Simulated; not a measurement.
Bond stretch in BH, singlet.

Computed with: CASSCF(4,5)/cc-pVTZ; RCCSD = unnamed code with CCSD on RHF/cc-pVTZ, frozen core.

The active space was taken from AVAS on the full valence shells. The lowest solution found at each distance is kept, so the active orbitals can change their character along the curve. Natural occupation numbers of the active orbitals and the T1 diagnostic of RCCSD:

```json
[
 {"R / Å": "0.98", "occupations": "1.99 1.84 0.08 0.08 0.01", "T1": "0.012"},
 {"R / Å": "1.05", "occupations": "1.99 1.84 0.08 0.08 0.01", "T1": "0.013"},
 {"R / Å": "1.12", "occupations": "1.99 1.84 0.08 0.08 0.01", "T1": "0.013"},
 {"R / Å": "1.17", "occupations": "1.98 1.84 0.08 0.08 0.02", "T1": "0.013"},
 {"R / Å": "1.21", "occupations": "1.98 1.85 0.08 0.08 0.02", "T1": "0.013"},
 {"R / Å": "1.24", "occupations": "1.98 1.85 0.08 0.08 0.02", "T1": "0.013"},
 {"R / Å": "1.26", "occupations": "1.98 1.85 0.08 0.08 0.02", "T1": "0.014"},
 {"R / Å": "1.32", "occupations": "1.98 1.85 0.08 0.08 0.02", "T1": "0.014"},
 {"R / Å": "1.37", "occupations": "1.97 1.85 0.07 0.07 0.03", "T1": "0.014"},
 {"R / Å": "1.45", "occupations": "1.97 1.85 0.07 0.07 0.03", "T1": "0.015"},
 {"R / Å": "1.55", "occupations": "1.96 1.85 0.07 0.07 0.05", "T1": "0.016"},
 {"R / Å": "1.66", "occupations": "1.95 1.85 0.07 0.07 0.06", "T1": "0.018"},
 {"R / Å": "1.86", "occupations": "1.92 1.85 0.09 0.07 0.07", "T1": "0.024"},
 {"R / Å": "2.07", "occupations": "1.90 1.83 0.14 0.07 0.07", "T1": "0.034"},
 {"R / Å": "2.22", "occupations": "1.89 1.79 0.18 0.06 0.06", "T1": "0.043"},
 {"R / Å": "2.49", "occupations": "1.89 1.71 0.28 0.06 0.06", "T1": "0.066"},
 {"R / Å": "2.74", "occupations": "1.89 1.60 0.40 0.06 0.06", "T1": "—"},
 {"R / Å": "3.05", "occupations": "1.89 1.45 0.55 0.06 0.06", "T1": "—"},
 {"R / Å": "3.36", "occupations": "1.89 1.32 0.68 0.06 0.06", "T1": "—"}
]
```

A dash means that the run gave no value there, or that the column was ended at a point which the program doubted or which failed a test of continuity chosen for this set; such a test can also cut sound points.

The T1 diagnostic of CCSD on the restricted reference of RCCSD exceeds 0.045 at 2.49 to 5.02 Å.
